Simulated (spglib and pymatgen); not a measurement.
Simulated powder pattern, Cu Kα1, λ = 1.54056 Å (kinematic, ideal powder, no thermal factors, no anomalous dispersion; the 14 strongest lines at most, above 1 %, up to 2θ = 90°):

```
2θ (°)  I/Imax (%)
------  ----------
26.65           34
27.04           45
29.72           58
30.69          100
31.00           39
31.04           38
31.60           46
31.62           32
34.26           71
37.54           48
39.88           34
40.91           26
42.00           64
49.47           30
```

Task: Which structure gives this pattern?
(A) Pr3MgNi14, R3m, hexagonal axes (No. 160), a = b = 4.9855 Å, c = 36.1880 Å, α = β = 90.00°, γ = 120.00°
(B) Pr5NiPb3, P6₃/mcm (No. 193), a = b = 9.4159 Å, c = 6.9653 Å, α = β = 90.00°, γ = 120.00°
(C) Pr12Ni6Pb, Im-3 (No. 204), a = b = c = 10.1436 Å, α = β = γ = 90.00°
(D) Pr3NiGe2, Pnma (No. 62), a = 11.8841 Å, b = 4.2989 Å, c = 11.8671 Å, α = β = γ = 90.00°

Result: D, Pr3NiGe2, Pnma (No. 62), a = 11.8841 Å, b = 4.2989 Å, c = 11.8671 Å, α = β = γ = 90.00°

Other candidates: Pr12Ni6Pb, DFT-relaxed, Materials Project mp-1210858; Pr3MgNi14, DFT-relaxed, Materials Project mp-1219896; Pr5NiPb3, DFT-relaxed, Materials Project mp-641069.

Structure: Materials Project mp-1209802, relaxed with DFT. Worked out with spglib and pymatgen to 0.01 Å.
